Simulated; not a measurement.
## How many bands does the GW gap of WSe2 (layers cut from the bulk crystal) need?

Aim: see how the G0W0 gap of WSe2 (layers cut from the bulk crystal) on PBEsol moves with empty bands and screening cutoff, and what each rung costs.

Program: an electronic-structure code. Level of theory: G0W0 on PBEsol, plane waves, PAW; PAW set soft_1. Results are calculated unless marked as measured.

### Step 1. The structure

The cell holds 9 atoms: 6 Se and 3 W. Its edges and angles: a = 3.234 Å, b = 3.234 Å, c = 54.800 Å, α = 90.0°, β = 90.0°, γ = 120.0°. It derives from WSe2. Regions: layer 1, 3 atoms (2 Se and 1 W); layer 2, 3 atoms (2 Se and 1 W); layer 3, 3 atoms (2 Se and 1 W). Vacuum lies along c.

The structure was relaxed with PBEsol-D3(BJ). The runs that relaxed it are not among those shown. Spin-orbit coupling is left out unless a step names it. The Coulomb interaction is cut off across the vacuum.

### Step 2. 263 empty bands, screening to 38 eV

Now the one-shot GW correction: screening in the RPA, then the self-energy of the levels asked for. This step takes PAW set soft_1 files.

Input file input.yaml:

```yaml
crystal:
  lattice:
    - [3.2337893724, 0.0, 0.0]
    - [-1.6168946862, 2.800543747, 0.0]
    - [0.0, 0.0, 54.8]
  atoms:
    - { symbol: Se, position: [0.3333333333, 0.6666666667, 0.3559884775] }
    - { symbol: W, position: [0.6666666667, 0.3333333333, 0.3866714842] }
    - { symbol: Se, position: [0.3333333333, 0.6666666667, 0.4173668767] }
    - { symbol: Se, position: [0.6666666667, 0.3333333333, 0.4693430122] }
    - { symbol: W, position: [0.3333333333, 0.6666666667, 0.5] }
    - { symbol: Se, position: [0.6666666667, 0.3333333333, 0.5306569878] }
    - { symbol: Se, position: [0.3333333333, 0.6666666667, 0.5826331233] }
    - { symbol: W, position: [0.6666666667, 0.3333333333, 0.6133285158] }
    - { symbol: Se, position: [0.3333333333, 0.6666666667, 0.6440115225] }
  periodic: [true, true, false]
kpoints:
  mp_grid: { grid: [6, 6, 1] }
hamiltonian:
  xc: pbesol
  pseudopotentials: { kind: paw, paw: { folder: soft_1 }, xc_functional: pbe }
scf:
  occupations: { method: fixed }
gw:
  n_empty_bands: 263
  ecut_chi: 38
  qp_bands: [v3, c3]
  qp_kpoints: band_edges
  screening: { model: contour_deformation }
```

The run is started by

```sh
$ dft run input.yaml --threads 2 --pin off --max-ram 92160MiB --backend cuda --events-out ev --progress --plain --runs-dir out --devices 1 --max-vram 13GiB
```

Numbers of over 12 decimals in the logs are rounded to 6 here.

The program printed:

```text
GPUs: using 1 of 1 available (devices: 1).
Engine: dft, x86_64-unknown-linux-gnu
Pseudopotentials: kind: paw
Pseudopotential: Se, paw, valence charge 16, recommended cutoff 420 eV (normal), soft_1/Se.paw
Pseudopotential: W, paw, valence charge 14, recommended cutoff 420 eV (normal), soft_1/W.paw
Functional definition: PBEsol
  exchange = pbesol_x
  correlation = pbesol_c
device memory: the entry about to start is reckoned to put 3.9 GiB on a device that reports 45.1 GiB free (of which the cap on the GPU budget leaves the run 13.0 GiB)
GPU FFT provider: cuFFT
GPU libraries: cuBLAS 13.8.2, cuFFT 12.4.0, cuSOLVER 12.3.4
Crystal: 9 atoms, lattice volume = 496.289 Å³
Basis set: ecut = 420 eV, 9891 PW (Γ)
Bands: 83, of which v1, the nominal top of the filled ones, is band 69 counted from 1 (68 counted from 0)
Symmetry: 12 space group operations
Space group: P-6m2 (ITA 187), of the structure as read, at distance tolerance 7.9e-5 Å
k-points: 7 of 36 (time reversal used)
Non-local potential: Se, projectors of the file, l = 0: 2, l = 1: 2, l = 2: 3, l = 3: 1
Non-local potential: W, projectors of the file, l = 0: 3, l = 1: 2, l = 2: 2, l = 3: 1
PAW form: soft (Blöchl's): semilocal exchange-correlation on the pseudo side does not see the compensation charge
PAW frozen core: Se, regenerated for the run's functional, and the local potential with it (the file was generated under x = pbe(κ = 0.804, μ = 0.219515), c = pbe(β = 0.066725))
PAW frozen core: W, regenerated for the run's functional, and the local potential with it (the file was generated under x = pbe(κ = 0.804, μ = 0.219515), c = pbe(β = 0.066725))
PAW one-centre angular grid: Se, 590 points (default); XC on 64 Gauss nodes
PAW one-centre angular grid: W, 590 points (default); XC on 64 Gauss nodes
Initial density: superposition of atomic densities (neutral atoms: chi_scale 0, normalization atom)
Initial wavefunctions: pseudopotential atomic-orbital guess
GPU buffer pool allocated for 216000 grid points (all kernels)
GPU transforms: local potential and band sums: pruned to the plane-wave sphere, on 24×24×375
Functional: x = pbesol(κ = 0.804, μ = 0.123457), c = pbesol(β = 0.046)
iter 1 solved again at ethr=2.67e-3 eV; its pass at ethr=3.10e-3 eV (dr2=3.69e0 eV) is discarded
SCF iter   1: F=—  HF=-63324.296976 eV  |F-HF|=—  |Δ(HF+E_count)|=         —  Δρ=2.04e-2  dr2=3.68e0  ethr=2.67e-3  ⟨swp⟩=1.9  Hψ=3246  notcnv=0  defer=61
preconditioner: auto → Resta (q_TF=auto, 2.204 Å⁻¹)  ε∞=2.8  [insulator: Δε(μ)=0.970 eV  Ē_g=9.136 eV  n_scr=38 (ndim 8)  ℏωp=12.2 eV  f_vac=0.648  ε∞_Penn≈2.8  vacuum switching on, ρ_ref=6.1e-3 e/Å³]
SCF iter   2: F=—  HF=-63323.432118 eV  |F-HF|=—  |Δ(HF+E_count)|=   8.65e-1  Δρ=1.15e-2  dr2=6.09e-1  ethr=2.67e-3  ⟨swp⟩=2.9  Hψ=916  notcnv=0  defer=70
SCF iter   3: F=—  HF=-63323.323230 eV  |F-HF|=—  |Δ(HF+E_count)|=   1.09e-1  Δρ=5.60e-3  dr2=5.58e-1  ethr=4.41e-4  ⟨swp⟩=3.7  Hψ=1145  notcnv=0  defer=79
SCF iter   4: F=—  HF=-63323.241077 eV  |F-HF|=—  |Δ(HF+E_count)|=   8.22e-2  Δρ=1.59e-3  dr2=2.05e-2  ethr=4.04e-4  ⟨swp⟩=2.7  Hψ=730  notcnv=0  defer=82
SCF iter   5: F=—  HF=-63323.244757 eV  |F-HF|=—  |Δ(HF+E_count)|=   3.68e-3  Δρ=8.62e-4  dr2=4.39e-2  ethr=1.49e-5  ⟨swp⟩=4.9  Hψ=1194  notcnv=0  defer=83
SCF iter   6: F=—  HF=-63323.241554 eV  |F-HF|=—  |Δ(HF+E_count)|=   3.20e-3  Δρ=3.00e-4  dr2=4.87e-4  ethr=1.49e-5  ⟨swp⟩=3.6  Hψ=805  notcnv=0  defer=83
SCF iter   7: F=—  HF=-63323.241843 eV  |F-HF|=—  |Δ(HF+E_count)|=   2.88e-4  Δρ=1.62e-4  dr2=5.81e-4  ethr=3.53e-7  ⟨swp⟩=3.9  Hψ=1312  notcnv=0  defer=83
SCF iter   8: F=—  HF=-63323.241791 eV  |F-HF|=—  |Δ(HF+E_count)|=   5.16e-5  Δρ=8.77e-5  dr2=1.48e-4  ethr=3.53e-7  ⟨swp⟩=2.9  Hψ=827  notcnv=0  defer=78
SCF iter   9: F=—  HF=-63323.241771 eV  |F-HF|=—  |Δ(HF+E_count)|=   1.95e-5  Δρ=2.01e-5  dr2=3.99e-6  ethr=1.07e-7  ⟨swp⟩=3.4  Hψ=875  notcnv=0  defer=78
SCF iter  10: F=—  HF=-63323.241771 eV  |F-HF|=—  |Δ(HF+E_count)|=   3.58e-8  Δρ=7.44e-6  dr2=4.49e-7  ethr=2.89e-9  ⟨swp⟩=4.1  Hψ=1248  notcnv=0  defer=75
SCF iter  11: F=-63323.241772 eV  HF=-63323.241772 eV  |F-HF|=7.02e-8  |Δ(HF+E_count)|=   3.57e-7  Δρ=2.54e-6  dr2=4.72e-8  ethr=7.25e-11  ⟨swp⟩=20.9  Hψ=3440  notcnv=0
SCF 1 converged in 11 iterations: F = -63323.241772 eV  dr2 = 4.72e-8
  greatest PAW one-centre occupation: 1.000 electrons in one spin orbital (limit 2), on the Se atom at site 3 (counted from 0), in its partial waves of l = 2
device memory: the entry about to start is reckoned to put 4.5 GiB (of the 4.6 GiB reckoned in all, the device holds 0.1 GiB already) on a device that reports 44.2 GiB free (of which the cap on the GPU budget leaves the run 12.9 GiB)
NSCF: frozen V_eff on 7 k-points
the band table was solved once the SCF had ended and its energy, with any forces and stress, was formed, with the checks that follow a solve (3049 applications of the Hamiltonian). They found nothing against the state; the energy, forces and stress were not computed again (output.eigenvalues in the input reference)
device memory: the entry about to start is reckoned to put 4.7 GiB on a device that reports 44.5 GiB free (of which the cap on the GPU budget leaves the run 13.0 GiB)
NSCF: frozen V_eff on 7 k-points
G₀W₀ screening: q 1/7
[... further progress lines ...]
SCF converged after 11 iterations
Free energy (F): -63323.241772 eV
Harris-Foulkes:  -63323.241772 eV  (|F-HF|=7.02e-8)
Internal energy: -63323.241772 eV  (E = F + TS)
E sigma→0 (E₀):  -63323.241772 eV
Fermi energy:    -4.763081 eV
--- Per-component energies (eV) ---
  E_band       = -4979.506870
  E_kinetic    = 1942.112056
  E_local      = -1464834.342141  (includes V_loc(G=0)·N_el)
  E_nonlocal   = -2183.805871
  E_hartree    = 731483.230616
  E_xc         = -1310.789662
  E_vxc        = -1242.916376  (∫ρ·V_xc dr)
  E_paw        = -37870.918863  (= ΣΔE_a)
  E_vpaw       = -1626.987331  (= ΣTr[D̂ρ^β])
  E_aug_tail   = -0.001738  (compensation charges beyond the density's cutoff)
  E_ewald      = 709444.557547
  E_core_change = 6.716284  (= ΣΔE_core)
  E_smearing   = -0.000000  (= −TS)
  E_closure    = -0.000000  (closes the sum)
  Σ components = -63323.241772   (vs F -63323.241772, Δ=0.00e0)
--- Band table (eV; the first three rows and the last of 7) ---
  k-point 0: bands = [... 65 lower, -6.1805, -5.9129, -5.0303, -4.7631, -2.0419, -2.0419, -2.0335, -2.0335, ... 10 higher]
  k-point 1: bands = [... 65 lower, -6.1426, -5.9192, -5.5568, -5.5210, -3.0434, -2.8605, -2.6119, -2.4736, ... 10 higher]
  k-point 2: bands = [... 65 lower, -6.3180, -6.3043, -6.1820, -6.1023, -3.1824, -2.9124, -2.7700, -2.6584, ... 10 higher]
  k-point 6: bands = [... 65 lower, -7.4015, -5.2965, -5.1471, -4.9966, -3.2806, -3.2653, -3.2649, -3.0277, ... 10 higher]
  ° read free of the cell's end (the report's vacuum.weakly_bound_levels)
--- G₀W₀: contour deformation, 7 samples at zero and on the imaginary axis and 1 off it, 36 q-points, 263 empty bands' worth ---
  eigenvalues of the whole cell's RPA ε∞ on this k-mesh (on a slab, of 1 + 4πα/V) = 1.3018, 6.2072, 6.2072; static W/v taken at q = 0 is 0.270414
  gw.qp_kpoints: band_edges: 5 of 7 stored k-points solved, in 1 pass; an edge of the gap read off the rows below is read off those points alone
    valence top: of the k-points left out ik 3 came nearest to being solved in a further pass, in band 69 (counted from 1, as in the quasiparticle table): it holds the edge there only if its correction is more favourable than any solved in that band by at least 0.986 eV; those differ by 0.120 eV
    conduction bottom: of the k-points left out ik 2 came nearest to being solved in a further pass, in band 70 (counted from 1, as in the quasiparticle table): it holds the edge there only if its correction is more favourable than any solved in that band by at least 0.652 eV; those differ by 0.223 eV
    ik  band        ε_KS         Σx   Σc(E_QP)       V_xc       Z   E_QP_lin       E_QP  E_QP is
     0    67     -5.9129   -18.1708     1.4667   -16.9605  0.7489    -5.6578    -5.6566  root
     0    68     -5.0303   -18.8935     1.3034   -17.9684  0.7647    -4.6540    -4.6521  root
     0    69     -4.7631   -19.3433     0.9829   -18.8364  0.7636    -4.2896    -4.2870  root
     0    70     -2.0419   -13.9714    -3.4877   -18.3902  0.7599    -1.0869    -1.1109  root
     0    71     -2.0419   -13.9714    -3.4877   -18.3902  0.7599    -1.0869    -1.1109  root
     0    72     -2.0335   -13.9618    -3.4255   -18.2983  0.7556    -1.0976    -1.1225  root
     1    67     -5.9192   -18.6767     1.5281   -17.4448  0.7491    -5.6246    -5.6230  root
     1    68     -5.5568   -18.9346     1.4984   -17.7899  0.7593    -5.2050    -5.2031  root
     1    69     -5.5210   -19.0839     1.3201   -18.1606  0.7582    -5.1264    -5.1242  root
     1    70     -3.0434   -13.4345    -3.2830   -17.5256  0.7634    -2.2195    -2.2354  root
     1    71     -2.8605   -13.3151    -3.3367   -17.4761  0.7591    -2.0191    -2.0362  root
     1    72     -2.6119   -13.6889    -3.4688   -18.0303  0.7588    -1.7190    -1.7392  root
     4    67     -5.9623   -19.4303     1.6227   -18.1698  0.7494    -5.6025    -5.6001  root
     4    68     -5.9092   -19.4817     1.6214   -18.2108  0.7476    -5.5610    -5.5588  root
     4    69     -5.8829   -19.5176     1.6325   -18.2475  0.7509    -5.5230    -5.5206  root
     4    70     -3.8342   -13.3980    -3.0490   -17.1883  0.7684    -3.0825    -3.0930  root
     4    71     -3.4656   -13.5055    -3.2017   -17.5126  0.7633    -2.6461    -2.6603  root
     4    72     -3.0366   -13.7613    -3.4056   -18.0235  0.7591    -2.1614    -2.1799  root
     5    67     -5.7678   -18.1835     1.4216   -17.0548  0.7560    -5.4764    -5.4750  root
     5    68     -5.6332   -18.4514     1.3821   -17.3823  0.7536    -5.3218    -5.3202  root
     5    69     -5.5357   -18.6644     1.3462   -17.6740  0.7570    -5.1817    -5.1798  root
     5    70     -3.1727   -14.4397    -3.4126   -18.6951  0.7589    -2.3134    -2.3300  root
     5    71     -2.9033   -14.4107    -3.4944   -18.7677  0.7542    -2.0213    -2.0407  root
     5    72     -2.5531   -15.0601    -3.6263   -19.5962  0.7473    -1.6178    -1.6433  root
     6    67     -5.2965   -18.0890     0.9833   -17.4419  0.7572    -4.9619    -4.9603  root
     6    68     -5.1471   -18.3248     0.9149   -17.7692  0.7549    -4.7896    -4.7878  root
     6    69     -4.9966   -18.6353     0.8530   -18.2112  0.7577    -4.5700    -4.5677  root
     6    70     -3.2806   -15.6188    -3.3977   -19.9808  0.7572    -2.2955    -2.3163  root
     6    71     -3.2653   -15.6124    -3.4005   -19.9900  0.7519    -2.2653    -2.2883  root
     6    72     -3.2649   -15.6054    -3.4006   -19.9832  0.7519    -2.2647    -2.2877  root
```

Elapsed: 34 s, on 1 × NVIDIA H100 80GB HBM3 (shared by 6 runs) with 2 threads of AMD EPYC 7R13 (Zen 3), shared host; peak memory 1.7 GiB.

This step gave:

- bands summed: 332
- plane waves in the screening matrix: 289
- q-points in the mesh: 36
- G0W0 gap on the mesh: 1.194 eV
- k of the valence top: 0, 0, 0
- k of the conduction bottom: 0.1667, 0.1667, 0
- starting gap on the mesh: 0.9289 eV
- Z at the valence top: 0.7636
- Z at the conduction bottom: 0.7684
- least direct G0W0 gap on the computed points: 2.251 eV

The gap on the mesh goes from 0.93 eV to 1.19 eV, a correction of +0.27 eV. Between the two edge states, bare exchange in place of the xc potential would open the gap by 4.30 eV, and correlation takes back 4.03 eV.

### Step 3. 660 empty bands, screening to 70 eV

Bands and screening cutoff are moved together, since each hides the error of the other.

input.yaml: that of step 2 with these lines changed.

```diff
@@ -23,5 +23,6 @@
   occupations: { method: fixed }
+  convergence: { dr2_threshold: 1.0e-10 }
 gw:
-  n_empty_bands: 263
-  ecut_chi: 38
+  n_empty_bands: 660
+  ecut_chi: 70.0
   qp_bands: [v3, c3]
```

The program printed:

```text
GPUs: using 1 of 1 available (devices: 1).
[...]
GPU FFT provider: cuFFT
GPU libraries: cuBLAS 13.8.2, cuFFT 12.4.0, cuSOLVER 12.3.4
Crystal: 9 atoms, lattice volume = 496.289 Å³
Basis set: ecut = 420 eV, 9891 PW (Γ)
Bands: 83, of which v1, the nominal top of the filled ones, is band 69 counted from 1 (68 counted from 0)
[... 1 set-up line left out ...]
[...]
k-points: 7 of 36 (time reversal used)
[...]
GPU buffer pool allocated for 216000 grid points (all kernels)
[...]
SCF iter  15: F=-63323.241772 eV  HF=-63323.241772 eV  |F-HF|=1.86e-9  |Δ(HF+E_count)|=  9.46e-10  Δρ=4.57e-8  dr2=1.93e-11  ethr=1.00e-12  ⟨swp⟩=20.7  Hψ=3408  notcnv=0
SCF 1 converged in 15 iterations: F = -63323.241772 eV  dr2 = 1.93e-11
[...]
NSCF: frozen V_eff on 7 k-points
[...]
G₀W₀ screening: q 1/7
[... further progress lines ...]
SCF converged after 15 iterations
Free energy (F): -63323.241772 eV
[...]
Internal energy: -63323.241772 eV  (E = F + TS)
E sigma→0 (E₀):  -63323.241772 eV
Fermi energy:    -4.762522 eV
[...]
--- Band table (eV; the first three rows and the last of 7) ---
  k-point 0: bands = [... 65 lower, -6.1800, -5.9123, -5.0297, -4.7625, -2.0413, -2.0413, -2.0330, -2.0330, ... 10 higher]
  k-point 1: bands = [... 65 lower, -6.1420, -5.9186, -5.5562, -5.5204, -3.0428, -2.8599, -2.6113, -2.4731, ... 10 higher]
  k-point 2: bands = [... 65 lower, -6.3174, -6.3038, -6.1814, -6.1018, -3.1818, -2.9119, -2.7694, -2.6579, ... 10 higher]
  k-point 6: bands = [... 65 lower, -7.4009, -5.2960, -5.1466, -4.9961, -3.2800, -3.2648, -3.2643, -3.0272, ... 10 higher]
  ° read free of the cell's end (the report's vacuum.weakly_bound_levels)
[...]
0    67     -5.9123   -18.1708     1.1765   -16.9605  0.7423    -5.9463    -5.9462  root
     0    68     -5.0297   -18.8935     0.9520   -17.9684  0.7575    -5.0029    -5.0029  root
     0    69     -4.7625   -19.3433     0.6234   -18.8364  0.7559    -4.6462    -4.6459  root
     0    70     -2.0413   -13.9714    -3.8391   -18.3901  0.7526    -1.4538    -1.4617  root
     0    71     -2.0413   -13.9714    -3.8391   -18.3901  0.7526    -1.4538    -1.4617  root
     0    72     -2.0330   -13.9618    -3.7775   -18.2983  0.7479    -1.4657    -1.4739  root
     1    67     -5.9186   -18.6767     1.2233   -17.4448  0.7422    -5.9272    -5.9272  root
     1    68     -5.5562   -18.9346     1.1631   -17.7899  0.7523    -5.5379    -5.5379  root
[...]
6    69     -4.9961   -18.6353     0.5214   -18.2112  0.7507    -4.8988    -4.8987  root
     6    70     -3.2800   -15.6189    -3.7576   -19.9808  0.7488    -2.6684    -2.6757  root
     6    71     -3.2648   -15.6124    -3.7562   -19.9900  0.7435    -2.6352    -2.6435  root
     6    72     -3.2643   -15.6054    -3.7565   -19.9833  0.7436    -2.6347    -2.6431  root
```

The job ended after 98 s (1 × NVIDIA H100 80GB HBM3 (shared by 6 runs) with 2 threads; peak memory 2.7 GiB; 2.4 min of CPU time).

Numbers from this step:

| Quantity | Value |
| --- | --- |
| bands summed | 729 |
| plane waves in the screening matrix | 639 |
| q-points in the mesh | 36 |
| G0W0 gap on the mesh | 1.261 eV |
| k of the valence top | 0, 0, 0 |
| k of the conduction bottom | 0.1667, 0.1667, 0 |
| starting gap on the mesh | 0.9289 eV |
| Z at the valence top | 0.7559 |
| Z at the conduction bottom | 0.7619 |
| least direct G0W0 gap on the computed points | 2.223 eV |

Against the run with 6×6×1 mesh, 263 empty bands, screening to 38 eV, PAW set soft_1 files, the gap moves by +0.07 eV.

### Step 4. The runs together

Times are wall times on 1 × NVIDIA H100 80GB HBM3 (shared by 6 runs) with 2 threads of AMD EPYC 7R13 (Zen 3), shared host, good to a factor of about two.

| mesh | files | frequency | bands summed | cutoff (eV) | start (eV) | G0W0 (eV) | time | host memory (GiB) |
| --- | --- | --- | --- | --- | --- | --- | --- | --- |
| 6×6×1 | PAW set soft_1 | contour deformation | 332 | 38 | 0.929 | 1.194 | 34 s | 1.7 |
| 6×6×1 | PAW set soft_1 | contour deformation | 729 | 70 | 0.929 | 1.261 | 98 s | 2.7 |

How the two edges are built up, in eV (the quasiparticle level is the starting level plus Σx plus Σc less Vxc):

| run | edge | start | Σx | Σc | Vxc | Z | QP |
| --- | --- | --- | --- | --- | --- | --- | --- |
| 332 bands | valence top | -4.76 | -19.34 | 0.98 | -18.84 | 0.76 | -4.29 |
| 332 bands | conduction bottom | -3.83 | -13.40 | -3.05 | -17.19 | 0.77 | -3.09 |
| 729 bands | valence top | -4.76 | -19.34 | 0.62 | -18.84 | 0.76 | -4.65 |
| 729 bands | conduction bottom | -3.83 | -13.40 | -3.34 | -17.19 | 0.76 | -3.38 |

### Step 5. What came out

```yaml
332_bands_38_ev: 1.194 eV
729_bands_70_ev: 1.261 eV
estimated_limit_in_bands_and_cutoff: 1.32 eV
mesh_and_start: 6×6×1, PBEsol
```

A line in one over the bands through the two rungs gives 1.32 eV, +0.06 eV from the top rung; with two points alone it is an unchecked estimate. The rungs stand 0.12 eV (332 bands) and 0.06 eV (729 bands) from it. From 332 to 729 bands the gap moves by +0.07 eV while the time grows 2.9-fold. Σc changes by −0.36 eV at the valence top and −0.29 eV at the conduction bottom, so the levels themselves move more than the gap between them. The mesh in the plane is coarse for a sheet; gap and any exciton binding can still move on denser ones. The many-body steps are scalar-relativistic: spin-orbit coupling is not in them.

[Paths, hosts, dates, memory and timing lines, banners, echoed tables and standing remarks are left out of the program output.]

[Logs are printed without paths, hosts, clocks, repeated set-up lines and the standing remarks that a program may print on its own settings, such as how far it seeks lower states.]

[Runs of the session that timed out or met a known fault of the program may be left out.]

[Cells called generated may have been cut or substituted from an entry of the Crystallography Open Database or the Materials Project.]

[Hosts, paths, dates, database ids (printed as entryN), source tags and the programs' standing remarks are cut or masked in the printed files.]
